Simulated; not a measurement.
# K3SBr (built on the sites of a database entry of K3BrO): following an unstable mode, part 2 of 2

Aim: this structure of K3SBr (built on the sites of a database entry of K3BrO) is to be tested for unstable modes, and one is followed downhill.

DFT PBEsol, scalar-relativistic, plane waves, PAW.

So far, highest frequency on the path or at a solved wavevector (cm⁻¹): step 2 (phonons on a q mesh) 270. Also lowest frequency on the path (cm⁻¹): step 2 -59.2.

The structure was built from a prototype and need not be the compound's stable phase.

## Step 6: Relaxing from the distorted cell

Starting from the lowest point found, all atoms and the cell are let go, so that strain and other modes of the same symmetry can join in.

Contents of input.yaml:

```yaml
crystal:
  lattice:
    - [5.9008926545, 5.9008926545, 0.0]
    - [5.9008926545, 0.0, 5.9008926545]
    - [5.9008926545, 0.0, -5.9008926545]
  atoms:
    - { symbol: K, position: [-0.1016795314, 0.3008397657, 0.8008397657] }
    - { symbol: K, position: [0.1016795314, 0.6991602343, 0.1991602343] }
    - { symbol: K, position: [0.5, 0.8008397657, 0.6991602343] }
    - { symbol: K, position: [0.5, 0.1991602343, 0.3008397657] }
    - { symbol: K, position: [0.0, 0.75, 0.75] }
    - { symbol: K, position: [0.0, 0.25, 0.25] }
    - { symbol: Br, position: [0.5, 0.25, 0.75] }
    - { symbol: Br, position: [0.5, 0.75, 0.25] }
    - { symbol: S, position: [0.0, 0.5, 0.5] }
    - { symbol: S, position: [0.0, 0.0, 0.0] }
kpoints:
  mp_grid: { grid: [4, 4, 4] }
hamiltonian:
  xc: pbesol
scf:
  occupations: { method: fixed }
output:
  forces: true
  stress: true
  eigenvalues: true
relax:
  adjacent_minimum: "off"
  f_tol: 0.002
  max_steps: 120
  cell: { stress_tol: 0.03 }
```

The run is started by

```bash
$ dft run input.yaml --threads 8 --pin off --max-ram 14336MiB --backend cpu --events-out ev --progress --plain --runs-dir out
```

Numbers of over 12 decimals in the logs are rounded to 6 here.

What it wrote:

```text
[...]
Crystal: 10 atoms, lattice volume = 410.944 Å³
Basis set: ecut = 420 eV, 7991 PW (Γ), exchange–correlation on 120×120×120 points (8 copies of the dense FFT grid, shifted against one another)
Bands: 50, of which v1, the nominal top of the filled ones, is band 40 counted from 1 (39 counted from 0)
Symmetry: 16 space group operations
[...]
k-points: 13 of 64
[...]
SCF iter   1: F=—  HF=-16351.158799 eV  |F-HF|=—  |Δ(HF+E_count)|=         —  Δρ=2.32e-3  dr2=4.84e-2  ethr=1.77e-3  ⟨swp⟩=5.2  Hψ=2555  notcnv=0  defer=85
[...]
SCF iter   7: F=-16351.143555 eV  HF=-16351.143555 eV  |F-HF|=4.35e-8  |Δ(HF+E_count)|=   5.20e-7  Δρ=1.41e-6  dr2=1.53e-8  ethr=1.25e-10  ⟨swp⟩=19.7  Hψ=4160  notcnv=0
SCF 1 converged in 7 iterations: F = -16351.143555 eV  dr2 = 1.53e-8
[...]
relax step   1: F+E_penalty+E_count = -16351.14355476 eV  Δ(F+E_penalty+E_count) = +0.000e0 eV  max|allowed force component| = 1.725e-1 eV/Å  Δτ_max = 0.0000 Å  P = -0.371 GPa  Ω = 410.944 Å³  (7 SCF iters, dr2 threshold 1.00e-7 eV, accepted)
Crystal: 10 atoms, lattice volume = 405.544 Å³
Basis set: ecut = 420 eV, 7863 PW (Γ), exchange–correlation on 120×120×120 points (8 copies of the dense FFT grid, shifted against one another)
[...]
iter 1 solved again at ethr=5.43e-5 eV; its pass at ethr=3.10e-3 eV (dr2=4.34e-2 eV) is discarded
[...]
SCF iter   6: F=-16351.223256 eV  HF=-16351.223255 eV  |F-HF|=1.09e-7  |Δ(HF+E_count)|=   3.32e-6  Δρ=4.51e-6  dr2=1.07e-7  ethr=1.25e-9  ⟨swp⟩=14.0  Hψ=3708  notcnv=0
SCF 2 converged in 6 iterations: F = -16351.223256 eV  dr2 = 1.07e-7
[...]
relax step   2: F+E_penalty+E_count = -16351.22325559 eV  Δ(F+E_penalty+E_count) = -7.970e-2 eV  max|allowed force component| = 1.696e-1 eV/Å  Δτ_max = 0.0933 Å  P = -0.330 GPa  Ω = 405.544 Å³  energy of the carried Pulay correction = +9.595e-5 eV  (6 SCF iters, dr2 threshold 1.00e-6 eV, accepted)
Crystal: 10 atoms, lattice volume = 392.083 Å³
Basis set: ecut = 420 eV, 7703 PW (Γ), exchange–correlation on 120×120×120 points (8 copies of the dense FFT grid, shifted against one another)
[...]
SCF iter   6: F=-16351.355865 eV  HF=-16351.355864 eV  |F-HF|=1.03e-6  |Δ(HF+E_count)|=   9.95e-6  Δρ=9.60e-6  dr2=4.51e-7  ethr=1.25e-9  ⟨swp⟩=12.5  Hψ=4016  notcnv=0
SCF 3 converged in 6 iterations: F = -16351.355865 eV  dr2 = 4.51e-7
relax step   3: F+E_penalty+E_count = -16351.35586461 eV  Δ(F+E_penalty+E_count) = -1.326e-1 eV  max|allowed force component| = 1.061e-1 eV/Å  Δτ_max = 0.1926 Å  P = -0.142 GPa  Ω = 392.083 Å³  energy of the carried Pulay correction = +3.407e-4 eV  (6 SCF iters, dr2 threshold 1.00e-6 eV, accepted)
[...]
relax step   4: F+E_penalty+E_count = -16351.40323699 eV  Δ(F+E_penalty+E_count) = -4.737e-2 eV  max|allowed force component| = 4.750e-2 eV/Å  Δτ_max = 0.1941 Å  P = -0.072 GPa  Ω = 381.350 Å³  energy of the carried Pulay correction = +5.419e-4 eV  (6 SCF iters, dr2 threshold 7.04e-7 eV, accepted)
[...]
relax step   5: F+E_penalty+E_count = -16351.40916673 eV  Δ(F+E_penalty+E_count) = -5.930e-3 eV  max|allowed force component| = 6.266e-3 eV/Å  Δτ_max = 0.0327 Å  P = +0.008 GPa  Ω = 379.688 Å³  energy of the carried Pulay correction = +5.735e-4 eV  (6 SCF iters, dr2 threshold 1.41e-7 eV, accepted)
[...]
relax step   6: F+E_penalty+E_count = -16351.40946545 eV  Δ(F+E_penalty+E_count) = -2.987e-4 eV  max|allowed force component| = 8.435e-6 eV/Å  Δτ_max = 0.0090 Å  P = -0.009 GPa  Ω = 379.473 Å³  energy of the carried Pulay correction = +5.776e-4 eV  (6 SCF iters, dr2 threshold 9.29e-9 eV, accepted)
[...]
SCF iter   5: F=-16351.408815 eV  HF=-16351.408815 eV  |F-HF|=1.64e-11  |Δ(HF+E_count)|=  7.28e-11  Δρ=4.91e-8  dr2=4.57e-12  ethr=1.00e-12  ⟨swp⟩=4.0  Hψ=2106  notcnv=0
SCF 7 converged in 5 iterations: F = -16351.408815 eV  dr2 = 4.57e-12
relax step   7: F+E_penalty+E_count = -16351.40881535 eV  Δ(F+E_penalty+E_count) = +6.501e-4 eV  max|allowed force component| = 2.931e-5 eV/Å  Δτ_max = 0.0000 Å  P = -0.008 GPa  Ω = 379.473 Å³  stress off target by 1.59e-2 GPa  SCF on the basis re-selected at this cell (its energy is not comparable with the rows above)  (5 SCF iters)
basis re-selected at this cell: Δ(F+E_penalty+E_count) = +6.501e-4 eV, ΔP = +0.001 GPa vs the last step (what re-selecting the basis moved, of the pressure what is left beyond the Pulay correction that the steps carried, after the strain that the cell walked since its last selection, with what the two solves' SCF thresholds leave and, on support functions, any second-order correction that the steps lacked; it is no m [...]
SCF converged after 5 iterations
Free energy (F): -16351.408815 eV
[...]
Internal energy: -16351.408815 eV  (E = F + TS)
E sigma→0 (E₀):  -16351.408815 eV
Fermi energy:    2.355246 eV
[...]
--- Forces (eV/Å), atoms counted from 1 ---
  atom   1  K      0.00000000     0.00002931     0.00000000
  atom   2  K      0.00000000    -0.00002931     0.00000000
  atom   3  K      0.00000000     0.00000000    -0.00002931
  atom   4  K      0.00000000     0.00000000     0.00002931
  atom   5  K      0.00000000     0.00000000    -0.00000000
  atom   6  K      0.00000000     0.00000000     0.00000000
  atom   7  Br     0.00000000    -0.00000000     0.00000000
  atom   8  Br    -0.00000000     0.00000000     0.00000000
  atom   9  S     -0.00000000     0.00000000     0.00000000
  atom  10  S      0.00000000     0.00000000     0.00000000
  max |Σ_I F_I| component: 2.71e-20 eV/Å
--- Stress (GPa, compression-positive) ---
       -0.015876      -0.000000       0.000000
       -0.000000      -0.004403       0.000000
        0.000000       0.000000      -0.004403
  P = ⅓ Tr σ = -0.0082 GPa (-0.082 kbar)
--- Band table (eV; the first three rows and the last of 13) ---
  k-point 0: bands = [... 36 lower, 1.6109, 2.1949, 2.1949, 2.3552, 4.1228, 6.2077, 6.3345, 6.9562, ... 6 higher]
  k-point 1: bands = [... 36 lower, 1.7078, 2.0646, 2.1105, 2.2170, 4.6042, 6.3492, 6.5284, 6.5687, ... 6 higher]
  k-point 2: bands = [... 36 lower, 1.9149, 1.9149, 1.9457, 1.9457, 5.5839, 5.5839, 6.6376, 6.6376, ... 6 higher]
  k-point 12: bands = [... 36 lower, 1.7192, 2.1525, 2.1525, 2.2764, 5.5812, 5.8885, 6.1574, 6.7222, ... 6 higher]
--- Relaxed structure (6 steps of the walk, 6 accepted, 1 SCFs on fresh bases) ---
  F+E_penalty+E_count = -16351.40881535 eV   max|allowed force component| = 2.931e-5 eV/Å   (the final SCF, on the basis selected at the relaxed cell)
  cell:  # Å, volume = 379.4728 Å³
    - [5.921944, 5.660348, 0]
    - [5.921944, 0, 5.660348]
    - [5.921944, 0, -5.660348]
  atoms:
    - { symbol: K, position: [-0.178996, 0.339498, 0.839498] }
    - { symbol: K, position: [0.178996, 0.660502, 0.160502] }
    - { symbol: K, position: [0.5, 0.839498, 0.660502] }
    - { symbol: K, position: [0.5, 0.160502, 0.339498] }
    - { symbol: K, position: [-2.3518116021363847e-19, 0.750000, 0.750000] }
    - { symbol: K, position: [-2.3518116021363827e-19, 0.25, 0.25] }
    - { symbol: Br, position: [0.5, 0.250000, 0.750000] }
    - { symbol: Br, position: [0.5, 0.750000, 0.250000] }
    - { symbol: S, position: [-2.3518116021363856e-19, 0.5, 0.5] }
    - { symbol: S, position: [-2.3518116021363823e-19, 2.4987998272699064e-19, 0] }
```

Wall time 15 s (8 threads of Arm Neoverse V2, shared host); peak memory 1.3 GiB.

Step by step:

```csv
step,energy less that of the first step (eV),largest force component (eV/Å),pressure (GPa),volume (Å³)
1,0.0000,0.1725,-0.37,410.94
2,-0.0797,0.1696,-0.33,405.54
3,-0.2123,0.1061,-0.14,392.08
4,-0.2597,0.0475,-0.07,381.35
5,-0.2656,0.0063,0.01,379.69
6,-0.2659,0.0000,-0.01,379.47
7*,-0.2653,0.0000,-0.01,379.47
```

Relaxation steps marked * repeat the geometry before them on a plane-wave basis chosen anew for their cell, so energy and pressure can jump there.

The run keeps the 16 symmetry operations that it works with, so distortions that break them were not tested.

```csv
"conventional cell, symmetrised",before,after,change
a (Å),8.345,8.005,-4.1 %
b (Å),8.345,8.005,-4.1 %
c (Å),11.802,11.844,+0.4 %
volume (Å³/atom),41.09,37.95,-7.7 %
```

The atoms that moved most (Å, as changes of fractional coordinates times the final cell):

```csv
atom,dx,dy,dz,length
K1,0.000,-0.438,0.000,0.438
K4,0.000,0.000,-0.438,0.438
K2,0.000,0.438,0.000,0.438
K3,0.000,0.000,0.438,0.438
```

The relaxed structure:

```xyz
10
Lattice="5.9219 5.6603 0.0000 5.9219 0.0000 5.6603 5.9219 0.0000 -5.6603" Properties=species:S:1:pos:R:3 pbc="T T T"
K     5.9219   -1.0132   -2.8302
K     5.9219    1.0132    2.8302
K    11.8439    2.8302    1.0132
K     5.9219    2.8302   -1.0132
K     8.8829    0.0000    0.0000
K     2.9610    0.0000    0.0000
Br    8.8829    2.8302   -2.8302
Br    8.8829    2.8302    2.8302
S     5.9219    0.0000    0.0000
S     0.0000    0.0000    0.0000
```

Numbers from this step:

* pressure: -0.008228 GPa
* gap on the k-mesh: 1.768 eV
* volume per atom: 37.95 Å³

The distorted start has space group I4/mcm; the relaxation ends in I4/mcm.

## Step 7: Results

| Property | Result |
| --- | --- |
| unstable mode of the parent | q = (-0.5, -0.5, -0.5), 59i cm⁻¹ |
| depth at the lowest point sampled | 28.3 meV/atom |
| largest atomic shift at that point | 0.6 Å |
| space group reached (within 0.01 Å) | I4/mcm |
| energy gained over the parent (first relaxation, on the mesh of the frozen mode) | 54.8 meV/atom |
| volume per atom, phase reached | 37.9 Å³ |
| gap on the k-mesh, phase reached | 1.77 eV |

**Reading.** Along this mode the structure falls into I4/mcm, 54.8 meV/atom below the parent. At the parent's cell the well is 28.29 meV/atom deep on the steps tried, with its lowest point at a shift of 0.6 Å. That is the last step tried, so the steps alone don't bracket the bottom of the well. Relaxing atoms and cell changes the gain by +26.53 meV/atom against the lowest step (energies at zero smearing). The modes of the phase reached were not computed on this path. Of the 4 patterns followed to their end from this parent, this one ends 21.3 meV/atom above the lowest, Imma. Another end point lies within 1 meV/atom; how such a difference moves with mesh and cutoff was not tested. Each path keeps the symmetry of its pattern, so a lower phase may lie along a pattern not tried. The starting cell was built on a prototype and not taken from a measurement, so the phase need not exist.

[Logs are printed without paths, hosts, clocks, repeated set-up lines and the standing remarks that a program may print on its own settings, such as how far it seeks lower states.]

[Hosts, paths, dates, database ids (printed as entryN), source tags and the programs' standing remarks are cut or masked in the printed files.]
